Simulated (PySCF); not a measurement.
H2ClFS2Si (SMILES F[Si](S)(S)Cl), singlet, geometry from GFN2-xTB, with bond 7-4 at 2.4 times its length; CASSCF(8,6)/STO-3G run with PySCF.

PySCF was given this input:
```python
from pyscf import gto, scf, mcscf
import numpy

mol = gto.M(
    atom='''
F     0.19926342   -0.73521160   -1.65153215
Si   -0.00808738   -0.12932961   -0.17979150
S    -0.92506199    1.76500518   -0.59239599
S     1.93288925    0.04844367    0.71529475
Cl   -1.13334528   -1.38522737    0.88239552
H    -0.99374705    2.17249407    0.66809774
H     3.18651447    1.82507996   -1.61180856
''',
    basis='sto-3g',
    verbose=4,
)

mf = scf.RHF(mol)
mf.kernel()
mc = mcscf.CASSCF(mf, 6, 8)
mc.fix_spin_(ss=0.0)
mc.kernel()
occ = numpy.linalg.eigvalsh(mc.fcisolver.make_rdm1(mc.ci, mc.ncas, mc.nelecas))[::-1]
ss = mc.fcisolver.spin_square(mc.ci, mc.ncas, mc.nelecas)[0]
print('natural occupations', occ.round(4), ' <S^2>', round(ss, 4))
```

What the program printed (banner, timings and long lists left out):

```
PySCF version 2.14.0

[INPUT] verbose = 4
[INPUT] num. atoms = 7
[INPUT] num. electrons = 74
[INPUT] charge = 0
[INPUT] spin (= nelec alpha-beta = 2S) = 0
[INPUT] symmetry False subgroup None
[INPUT] Mole.unit = angstrom
[INPUT] Symbol           X                Y                Z      unit          X                Y                Z       unit  Magmom
[...]
nuclear repulsion = 440.092273210466
number of shells = 25
number of NR pGTOs = 129
number of NR cGTOs = 43
basis = sto-3g
ecp = {}

******** <class 'pyscf.scf.hf.RHF'> ********
method = RHF
initial guess = minao
damping factor = 0
level_shift factor = 0
DIIS = <class 'pyscf.scf.diis.CDIIS'>
diis_start_cycle = 1
diis_space = 8
diis_damp = 0
SCF conv_tol = 1e-09
SCF conv_tol_grad = None
SCF max_cycles = 50
direct_scf = True
direct_scf_tol = 1e-13
Set gradient conv threshold to 3.16228e-05
Initial guess from minao.
init E= -1624.91039264727
[...]
cycle= 1 E= -1625.16204781829  delta_E= -0.252  |g|= 0.562  |ddm|= 3.37
[...]
cycle= 2 E= -1625.14904680903  delta_E= 0.013  |g|= 0.516  |ddm|= 3.22
[...]
cycle= 3 E= -1625.41267650742  delta_E= -0.264  |g|=  0.3  |ddm|= 2.63
[...]
cycle= 4 E= -1625.50694515267  delta_E= -0.0943  |g|= 0.0498  |ddm|= 1.04
[...]
cycle= 5 E= -1625.50785776159  delta_E= -0.000913  |g|= 0.0374  |ddm|= 0.0927
[...]
cycle= 6 E= -1625.50874621677  delta_E= -0.000888  |g|= 0.0146  |ddm|= 0.0692
[...]
cycle= 7 E= -1625.50891744783  delta_E= -0.000171  |g|= 0.00121  |ddm|= 0.0426
[...]
cycle= 8 E= -1625.50892248493  delta_E= -5.04e-06  |g|= 0.00113  |ddm|= 0.011
[...]
cycle= 9 E= -1625.50892541582  delta_E= -2.93e-06  |g|= 0.000518  |ddm|= 0.00806
[...]
cycle= 10 E= -1625.50892675257  delta_E= -1.34e-06  |g|= 0.000362  |ddm|= 0.00568
[...]
cycle= 11 E= -1625.5089283061  delta_E= -1.55e-06  |g|= 0.00024  |ddm|= 0.00878
[...]
cycle= 12 E= -1625.50892950806  delta_E= -1.2e-06  |g|= 7.26e-05  |ddm|= 0.0143
[...]
cycle= 13 E= -1625.50892954966  delta_E= -4.16e-08  |g|= 1.41e-05  |ddm|= 0.00271
[...]
cycle= 14 E= -1625.50892955034  delta_E= -6.81e-10  |g|= 3.7e-06  |ddm|= 0.000331
[...]
Extra cycle  E= -1625.50892955035  delta_E= -1.09e-11  |g|= 3.27e-06  |ddm|= 1.51e-05
converged SCF energy = -1625.50892955035

******** <class 'pyscf.mcscf.mc1step.CASSCF'> ********
CAS (4e+4e, 6o), ncore = 33, nvir = 4
max_cycle_macro = 50
max_cycle_micro = 4
conv_tol = 1e-07
conv_tol_grad = None
orbital rotation max_stepsize = 0.02
orbital rotation threshold for CI restart = 0.01
[...]
CASCI E = -1625.72213372693  S^2 = 0.0000000
[...]
macro iter  40 (  5 JK    2 micro), CASSCF E = -1625.73618085846  dE = -8.89886610e-06  S^2 = 0.0000000
               |grad[o]|=0.000772  |grad[c]|=0.000498  |ddm|=0.00415  |maxRot[o]|=0.0255
macro iter  41 (  5 JK    2 micro), CASSCF E = -1625.73618950326  dE = -8.64479875e-06  S^2 = 0.0000000
               |grad[o]|=0.000857  |grad[c]|=0.000704  |ddm|=0.00514  |maxRot[o]|=0.0272
macro iter  42 ( 15 JK    4 micro), CASSCF E = -1625.73616860571  dE =  2.08975487e-05  S^2 = 0.0000000
               |grad[o]|=0.000897  |grad[c]|=0.00573  |ddm|=0.0128  |maxRot[o]|=0.108
macro iter  43 ( 21 JK    4 micro), CASSCF E = -1625.73617574940  dE = -7.14369094e-06  S^2 = 0.0000000
               |grad[o]|=0.000923  |grad[c]|=0.00056  |ddm|=0.00191  |maxRot[o]|=0.0187
macro iter  44 (  7 JK    2 micro), CASSCF E = -1625.73618918493  dE = -1.34355300e-05  S^2 = 0.0000000
               |grad[o]|=0.00068  |grad[c]|=0.000816  |ddm|=0.00267  |maxRot[o]|=0.0375
macro iter  45 (  6 JK    2 micro), CASSCF E = -1625.73620061863  dE = -1.14336970e-05  S^2 = 0.0000000
               |grad[o]|=0.000664  |grad[c]|=0.000317  |ddm|=0.00422  |maxRot[o]|=0.0366
macro iter  46 (  5 JK    2 micro), CASSCF E = -1625.73620717231  dE = -6.55368422e-06  S^2 = 0.0000000
               |grad[o]|=0.000632  |grad[c]|=0.000513  |ddm|=0.00373  |maxRot[o]|=0.0257
macro iter  47 (  7 JK    2 micro), CASSCF E = -1625.73621498692  dE = -7.81460972e-06  S^2 = 0.0000000
               |grad[o]|=0.000683  |grad[c]|=0.000794  |ddm|=0.00527  |maxRot[o]|=0.0273
macro iter  48 ( 18 JK    4 micro), CASSCF E = -1625.73622492882  dE = -9.94189190e-06  S^2 = 0.0000000
               |grad[o]|=0.000793  |grad[c]|=0.00323  |ddm|=0.0126  |maxRot[o]|=0.0464
macro iter  49 ( 10 JK    3 micro), CASSCF E = -1625.73620843526  dE =  1.64935605e-05  S^2 = 0.0000000
               |grad[o]|=0.000886  |grad[c]|=0.00859  |ddm|=0.00305  |maxRot[o]|=0.0705
macro iter  50 ( 21 JK    4 micro), CASSCF E = -1625.73622073234  dE = -1.22970794e-05  S^2 = 0.0000000
               |grad[o]|=0.00121  |grad[c]|=0.00186  |ddm|=0.00164  |maxRot[o]|=0.0578
1-step CASSCF not converged,  50 macro (607 JK 144 micro) steps
CASSCF canonicalization
Density matrix diagonal elements [1.98090397 1.99747452 1.99054252 1.12883525 0.87510603 0.0271377 ]
CASSCF energy = -1625.73622073234
CASCI E = -1625.73622073234  E(CI) = -11.0972277144397  S^2 = 0.0000000
natural occupations [1.9993 1.9988 1.9749 1.128  0.8722 0.0269]  <S^2> 0.0
```

Convergence was not reached.
